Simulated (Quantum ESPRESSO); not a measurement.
```
LiRb2F6Sb
1.0
    0.00000     4.37836     4.37836
    4.37836     0.00000     4.37836
    4.37836     4.37836     0.00000
Rb Li Sb F
2 1 1 6
Direct
  0.75000   0.75000   0.75000
  0.25000   0.25000   0.25000
  0.50000   0.50000   0.50000
  0.00000   0.00000   0.00000
  0.74687   0.25313   0.25313
  0.25313   0.74687   0.74687
  0.25313   0.74687   0.25313
  0.74687   0.25313   0.74687
  0.25313   0.25313   0.74687
  0.74687   0.74687   0.25313
```
Geometry: a computed entry of the Materials Project; it was not checked against measured cells. It is Rb2LiSbF6 in Fm-3m; whether this form has been observed was not checked. Stability against distortions was not tested.

A lattice sum over point charges, one formal value an element (Rb +1, Li +1, Sb +3, F -1), with no Sternheimer factor, costs far less than a self-consistent run. Taken along the main axis of each site's self-consistent tensor, it gives:

```json
[
 {"site": "F (atoms 5, 6, 7, 8, 9, 10)", "V along that axis, point charges (a.u.)": "0.073"}
]
```

Task: How do the values of a PBE PAW density (pw.x of a modified build of Quantum ESPRESSO, JTH datasets) with the all-electron reconstruction of Petrilli and co-workers compare?

Result: 
| site | Vzz, PAW (a.u.) | PAW over point charges |
|---|---|---|
| F | 0.635 | 8.6 |
  Cores are frozen. Against all-electron runs on small test molecules, this scheme's |Vzz| missed by −6 to +4 % (−29 % in KF) on F.
